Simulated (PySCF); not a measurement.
Gas-phase reaction: 5 C₄H₆ (butadiene) ⇌ 2 CH₃ + 6 C₃H₄ (propyne)

Method: PySCF energies plus ideal-gas RRHO corrections (1 bar). The comparison is the NASA 1993 polynomial table, which mixes measured and estimated data. † marks an energy on the PBE0/def2-TZVP geometry and frequencies; other levels use their own. MP2 freezes the core. Open shells (unrestricted): CH₃ (multiplicity 2); the rest are closed-shell singlets. MP2 isn't extrapolated to the basis-set limit.

MP2/def2-SVP† gives ΔH°(298 K) = 815.7 kJ.

Task: What does PBE0/def2-TZVP give, and where does the table lie?

Result: PBE0/def2-TZVP: 890.6 kJ. Table: 850.9 kJ.
